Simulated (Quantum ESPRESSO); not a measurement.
**Habitual settings against a tight run: BaTe₃ (P-42_1m, 8 atoms in the cell)**

Self-consistent single point.

```yaml
crystal:
  lattice:
    - [7.92964, 0.00000, 0.00000]
    - [0.00000, 7.92964, 0.00000]
    - [0.00000, 0.00000, 4.40458]
  atoms:
    - { symbol: Ba, position: [0.50000, 0.50000, 0.00000] }
    - { symbol: Ba, position: [0.00000, 0.00000, 0.00000] }
    - { symbol: Te, position: [0.69944, 0.80056, 0.49254] }
    - { symbol: Te, position: [0.80056, 0.30056, 0.50746] }
    - { symbol: Te, position: [0.30056, 0.19944, 0.49254] }
    - { symbol: Te, position: [0.19944, 0.69944, 0.50746] }
    - { symbol: Te, position: [0.50000, 0.00000, 0.12814] }
    - { symbol: Te, position: [0.00000, 0.50000, 0.87186] }
```

Method: PBEsol, GBRV 1.5 ultrasoft (PBESOL) pseudopotentials (plane waves; Quantum ESPRESSO).

Base settings: ecutwfc = 40 Ry; ecutrho = 200 Ry; occupations = smearing; smearing = fermi-dirac; degauss = 0.0036749 Ry; potentials = {Ba: ba_pbesol_v1.uspp.F.UPF, Te: te_pbesol_v1.uspp.F.UPF}; K_POINTS = automatic 3 3 5 1 1 1; conv_thr = 1e-10 Ry.

Tight run (finer mesh or higher cutoff; not a proven limit): ecutwfc: 40 Ry → 56 Ry; ecutrho: 200 Ry → 280 Ry; conv_thr: 1e-10 Ry → 7.3e-11 Ry; K_POINTS: automatic 3 3 5 1 1 1 → automatic 5 5 7 1 1 1. It gave top of the valence band (on the code's own zero) 6.65 eV; gap on the k-point mesh 0.95 eV; pressure -0.02 GPa; largest force (vector length) 0.646 eV/Å.

Quick runs, as changes from the base:
- A: the base itself
- B: ecutwfc: 40 Ry → 28 Ry; ecutrho: 200 Ry → 140 Ry; smearing: fermi-dirac → methfessel-paxton; degauss: 0.0036749 Ry → 0.0147 Ry; K_POINTS: automatic 3 3 5 1 1 1 → automatic 4 4 4 1 1 1
- C: ecutwfc: 40 Ry → 20 Ry; ecutrho: 200 Ry → 100 Ry; smearing: fermi-dirac → marzari-vanderbilt; degauss: 0.0036749 Ry → 0.019992 Ry; K_POINTS: automatic 3 3 5 1 1 1 → automatic 4 4 4 1 1 1
- D: ecutwfc: 40 Ry → 32 Ry; ecutrho: 200 Ry → 160 Ry; pseudopotentials: {Ba: ba_pbesol_v1.uspp.F.UPF, Te: te_pbesol_v1.uspp.F.UPF} → {Ba: ba_lda_v1.uspp.F.UPF, Te: te_lda_v1.uspp.F.UPF}; K_POINTS: automatic 3 3 5 1 1 1 → automatic 2 2 2 1 1 1 [LDA (PZ)]
- E: ecutwfc: 40 Ry → 24 Ry; ecutrho: 200 Ry → 120 Ry; K_POINTS: automatic 3 3 5 1 1 1 → automatic 3 3 3 1 1 1

Dashes: energy of D, another energy zero; gap of D, left out as unsure on this mesh or at this smearing.

Gaps are read on each run's own mesh, which may miss the band edges.

† marks runs with another functional, U, potentials or spin treatment: their distance from the tight run is not a convergence error alone.

The count of work is k-points × plane waves × bands × iterations; it is no time. Core times come from one kind of shared machine and are given to one figure; runs under 30 s give none.

The starting cell comes from a database of computed structures (which also holds hypothetical and non-ambient phases and stackings), without a prior relaxation at this level. Its lattice was rescaled by a random factor within 2.5 % of one. Spin-orbit coupling is off. The shifted mesh does not hold Γ, so a gap read on it misses any band edge there.

| run | energy less tight (meV/atom) | pressure less tight (GPa) | largest miss in a force vector (eV/Å) | gap on the mesh less tight (eV) | count of work / tight | core time / tight (rough) |
|---|---|---|---|---|---|---|
| A | 0.5 | -0.02 | 0.003 | 0.103 | 0.23 | 0.4 |
| B | 6.2 | -0.02 | 0.010 | 0.060 | 0.088 | 0.2 |
| C | 29.9 | -0.31 | 0.005 | 0.060 | 0.054 | 0.1 |
| D† | – | -1.20 | 0.245 | – | 0.018 | 0.1 |
| E | 11.4 | 0.02 | 0.061 | 0.130 | 0.070 | 0.1 |

Among the runs at the tight run's level, the energy misses run from 0.5 to 29.9 meV/atom.

Left out of this page: 1 run of the series outside the window shown, repeating another row's setting, or not comparable.
